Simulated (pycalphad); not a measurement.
Source of the numbers: pycalphad with the COST 507 light-alloy database (1999); pressure 1 atm. These are 1990s assessments: newer ones move some temperatures and phases. Phase fractions are per mole of atoms.

Problem. Give the equilibrium state of Al-0.89Li-1.78Cu (at.%) at 600 K.

Solution. fcc, fraction 0.952, with 0.53 Li, 0.27 Cu at.%; ALCULI_TB, fraction 0.048, with 8.0 Li, 32.0 Cu at.%.

Problem. Give the equilibrium state of Al-0.89Li-1.78Cu (at.%) at 700 K.

Solution. fcc, fraction 0.971, with 0.92 Li, 0.85 Cu at.%; ALCU_THETA, fraction 0.029, with no Li, 32.6 Cu at.%.

Database names, with the compositions (at.%) that they take in these runs: ALCU_THETA: Al 67 Cu 32; ALCULI_TB: Al 60 Cu 32 Li 8. An entry "none" or "no" means that the model of the phase leaves that element out.
